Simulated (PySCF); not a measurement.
Gas-phase reaction: 2 PH2 + P2 + 4 O2 ⇌ 4 HPO2

Energies from PySCF, thermal terms from the rigid-rotor harmonic-oscillator model, ideal gas at 1 bar. † marks an energy on the PBE0/def2-TZVP geometry and frequencies; other levels use their own. CCSD(T) freezes the core. 6-31G* has spherical d functions here. Open shells (unrestricted): PH2 (multiplicity 2), O2 (multiplicity 3); the rest are closed-shell singlets. B3LYP is the form with VWN-RPA correlation. PH2, HPO2: computed as isolated molecules; such fragments, hydroxides, amides, oligomers or adducts are transient or little studied in the gas. CCSD(T) isn't extrapolated to the basis-set limit; its ΔH°(298 K) is -1783.4 kJ in def2-SVP and -2161.8 kJ in def2-TZVPP. The harmonic model lacks anharmonicity and excited electronic states, which grow with temperature; levels with a mode under 35 cm⁻¹ are left out. Internal rotation in HPO2 is treated as a harmonic vibration of one conformer, which makes the entropy rough.

ΔH° and ΔS° at 298 K: B3LYP/6-31G* -1826 kJ, -415 J/K; B3LYP/def2-TZVP† -2083 kJ, -417 J/K; CCSD(T)/def2-TZVPP† -2162 kJ, -417 J/K.

### Question
With the heat capacities included, give log10 K (1 bar) at 500, 600, 800, 1000, 1400 K from B3LYP/6-31G*, B3LYP/def2-TZVP†, CCSD(T)/def2-TZVPP†.

### Answer
| T (K) | B3LYP/6-31G* | B3LYP/def2-TZVP† | CCSD(T)/def2-TZVPP† |
|---|---|---|---|
| 500 | 169.0 | 195.8 | 204.0 |
| 600 | 137.2 | 159.5 | 166.4 |
| 800 | 97.5 | 114.2 | 119.4 |
| 1000 | 73.7 | 87.1 | 91.2 |
| 1400 | 46.6 | 56.1 | 59.1 |
